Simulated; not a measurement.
Input (CCSD(T)/aug-cc-pVDZ):

Input for the program:
```yaml
crystal:
  periodic: [false, false, false]
  atoms:
    - {symbol: C, position_ang: [2.54103258, 0.05132210, -0.59560414]}
    - {symbol: C, position_ang: [1.14791260, 0.49353876, -0.85124403]}
    - {symbol: C, position_ang: [0.08739898, -0.19980636, 0.02071572]}
    - {symbol: C, position_ang: [0.28301284, 0.15051295, 1.49606608]}
    - {symbol: C, position_ang: [-1.32139996, 0.14446140, -0.47608797]}
    - {symbol: C, position_ang: [-2.44716170, -0.60875689, 0.22786842]}
    - {symbol: H, position_ang: [3.38311664, 0.69923804, -0.79448809]}
    - {symbol: H, position_ang: [2.74971677, -0.97736411, -0.33030100]}
    - {symbol: H, position_ang: [1.06782513, 1.57963472, -0.72370126]}
    - {symbol: H, position_ang: [0.89128803, 0.30998714, -1.90814341]}
    - {symbol: H, position_ang: [0.22630662, -1.28266885, -0.09503282]}
    - {symbol: H, position_ang: [1.30398554, -0.06355161, 1.81538013]}
    - {symbol: H, position_ang: [-0.39346564, -0.41083081, 2.14093727]}
    - {symbol: H, position_ang: [0.09940686, 1.21616258, 1.66292794]}
    - {symbol: H, position_ang: [-1.37097887, -0.06416655, -1.54931427]}
    - {symbol: H, position_ang: [-1.47927914, 1.22369596, -0.36851189]}
    - {symbol: H, position_ang: [-2.29681252, -1.68933742, 0.16045827]}
    - {symbol: H, position_ang: [-2.51269251, -0.34865773, 1.28519622]}
    - {symbol: H, position_ang: [-3.41318877, -0.37977299, -0.22569165]}
basis:
  gaussian:
    orbitals: aug-cc-pVDZ
magnetization: {spin_polarized: true, initial_magnetization: 1}
correlation: {method: ccsd_t, electrons: outside_noble_gas}
output: {forces: true}
```

Output:

```
Functional definition: HF
integrals: 3.41 GiB planned
2519 factors; integrals over basis functions are off by at most 8.4e-4 eV
1.28 GiB of device memory are held for the factors and their scratch space
mean field: 1.98 GiB planned
mean field evaluation 1: about -6381.4563 eV, gradient 3.3e1 eV
mean field evaluation 2: about -6381.4624 eV, gradient 3.3e1 eV
mean field evaluation 4: about -6388.0129 eV, gradient 3.7e0 eV
mean field evaluation 8: about -6388.1360 eV, gradient 1.7e-1 eV
mean field evaluation 16: about -6388.1181 eV, gradient 9.5e-1 eV
mean field -6388.13663547 eV, -234.7596913191 hartree, gradient 1.6e-6 eV, S^2 0.763089; 0 other end points of the search recorded, 0 dependent functions left out
6 core orbitals not correlated
reference -6388.13663547 eV, -234.7596913191 hartree; 19, 18 occupied and 230, 231 virtual orbitals, 2519 factors
densities: 33.07 GiB planned
second order -23.89148295 eV of doubles, -0.00000000 eV of singles
coupled cluster: 23.36 GiB planned
cycle   1  -25.44088743 eV  change    -1.5e0 eV  update   1.0e-1
cycle   2  -26.11019920 eV  change   -6.7e-1 eV  update   3.0e-2
cycle   3  -26.21748209 eV  change   -1.1e-1 eV  update   1.2e-2
cycle   4  -26.21876472 eV  change   -1.3e-3 eV  update   4.1e-3
cycle   5  -26.21867501 eV  change    9.0e-5 eV  update   1.7e-3
cycle   6  -26.21875813 eV  change   -8.3e-5 eV  update   6.8e-4
cycle   7  -26.21873219 eV  change    2.6e-5 eV  update   2.3e-4
cycle   8  -26.21876153 eV  change   -2.9e-5 eV  update   9.0e-5
cycle   9  -26.21874565 eV  change    1.6e-5 eV  update   3.4e-5
cycle  10  -26.21872433 eV  change    2.1e-5 eV  update   1.5e-5
cycle  11  -26.21873179 eV  change   -7.5e-6 eV  update   6.2e-6
cycle  12  -26.21873471 eV  change   -2.9e-6 eV  update   2.2e-6
perturbative correction -0.86812821 eV, -0.0319031235 hartree
the calculation of the forces begins
1.28 GiB of device memory are held for the factors and their scratch space
Total energy: -6415.22349839 eV, -235.7551151713 hartree
Atom 0 at     2.541033     0.051322    -0.595604 Å, force     0.148559    -0.035760     0.142261 eV/Å
Atom 1 at     1.147913     0.493539    -0.851244 Å, force    -0.339345     0.040074    -0.037640 eV/Å
Atom 2 at     0.087399    -0.199806     0.020716 Å, force     0.015061     0.055221    -0.013694 eV/Å
Atom 3 at     0.283013     0.150513     1.496066 Å, force    -0.031618     0.003392    -0.098537 eV/Å
Atom 4 at    -1.321400     0.144461    -0.476088 Å, force     0.067734    -0.012221     0.068494 eV/Å
Atom 5 at    -2.447162    -0.608757     0.227868 Å, force     0.075656     0.013461    -0.001266 eV/Å
Atom 6 at     3.383117     0.699238    -0.794488 Å, force     0.412426     0.307808    -0.098728 eV/Å
Atom 7 at     2.749717    -0.977364    -0.330301 Å, force     0.105171    -0.505696     0.121147 eV/Å
Atom 8 at     1.067825     1.579635    -0.723701 Å, force    -0.040646     0.465852     0.082023 eV/Å
Atom 9 at     0.891288     0.309987    -1.908143 Å, force    -0.100170    -0.087800    -0.409117 eV/Å
Atom 10 at     0.226307    -1.282669    -0.095033 Å, force     0.063292    -0.482835    -0.055551 eV/Å
Atom 11 at     1.303986    -0.063552     1.815380 Å, force     0.462798    -0.106414     0.145149 eV/Å
Atom 12 at    -0.393466    -0.410831     2.140937 Å, force    -0.306142    -0.270454     0.294176 eV/Å
Atom 13 at     0.099407     1.216163     1.662928 Å, force    -0.086120     0.482139     0.049315 eV/Å
Atom 14 at    -1.370979    -0.064167    -1.549314 Å, force    -0.019699    -0.109159    -0.475201 eV/Å
Atom 15 at    -1.479279     1.223696    -0.368512 Å, force    -0.058894     0.481809     0.058345 eV/Å
Atom 16 at    -2.296813    -1.689337     0.160458 Å, force     0.081170    -0.478630    -0.043153 eV/Å
Atom 17 at    -2.512693    -0.348658     1.285196 Å, force    -0.028823     0.131506     0.476877 eV/Å
Atom 18 at    -3.413189    -0.379773    -0.225692 Å, force    -0.420410     0.107704    -0.204901 eV/Å
Dipole moment:    -0.052171     0.000440    -0.033223 e Å
```

It need not be the lowest isomer of its formula.
